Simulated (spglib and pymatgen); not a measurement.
```
CELL_PARAMETERS angstrom
     -2.10182     3.71946     7.20961
      2.10182    -3.71946     7.20961
      2.10182     3.71946    -7.20961
ATOMIC_POSITIONS crystal
  La 0.50000 0.00000 0.50000
  La 0.87035 0.87035 0.00000
  La 0.12965 0.12965 0.00000
  Zn 0.48329 0.67338 0.80991
  Zn 0.51671 0.32662 0.19009
  Zn 0.86347 0.67338 0.19009
  Zn 0.13653 0.32662 0.80991
  Pd 0.28399 0.78399 0.50000
  Pd 0.71601 0.21601 0.50000
  Pd 0.80237 0.50000 0.30237
  Pd 0.19763 0.50000 0.69763
```

Task: Give the reciprocal lattice vectors (with 2π) and the volume of the Brillouin zone.

Result: rows in 1/Å:
```
0.0000  0.8446  0.4358
1.4947  0.0000  0.4358
1.4947  0.8446  0.0000
```

Zone volume 1.100 Å⁻³.

Task: Reduce the Γ-centred 12×12×12 Monkhorst–Pack mesh by symmetry and time reversal: how many points are left?

Result: 280 of 1728.

The structure is the DFT-relaxed one (GGA, GGA+U or r2SCAN) of Materials Project entry mp-1101768. Analysis: spglib and pymatgen, 0.01 Å.
